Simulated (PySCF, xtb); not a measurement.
CH₆AsBO₂, SMILES COB(O)[AsH2].

GFN2-xTB (xtb 6.7.1) at its own geometry gives an orbital gap of 5.28 eV and a dipole moment of 2.66 D.

Coordinates come from a r2SCAN-D4/def2-SVP optimisation. The structure was generated by enumeration, and PubChem lists no compound with its InChIKey, so it may never have been made. Other conformers were not sampled.

Question: What does PBE/def2-TZVP (PySCF) give? (Estimate from the structure and the level; the computed values follow.)

Answer: gap 5.39 eV (levels -6.06 and -0.68 eV), dipole 1.62 D.
